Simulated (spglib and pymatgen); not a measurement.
Ho2Cr2C3: monoclinic, a = 10.4051 Å, b = 3.3626 Å, c = 5.4947 Å, α = 90.00°, β = 105.72°, γ = 90.00°.

Q: Give the spacings of the planes (110) and (0 3 -1) and the angle between them.

A: d(110) = 3.188 Å, d(0 3 -1) = 1.097 Å, angle between normals 24.6°; both lie in the zone [-1 1 3].

Q: Compute d for (3 -2 -1) and (3 -1 0) and their interplanar angle.

A: d(3 -2 -1) = 1.493 Å, d(3 -1 0) = 2.369 Å, angle between normals 27.3°; both lie in the zone [-1 -3 3].

Q: Give the spacings of the planes (1 -2 1) and (0 2 -1) and the angle between them.

A: d(1 -2 1) = 1.562 Å, d(0 2 -1) = 1.602 Å, angle between normals 171.1°; both lie in the zone [012].

Coordinates from mp-8499 of the Materials Project (computed, not measured). By spglib and pymatgen, symprec 0.01 Å.
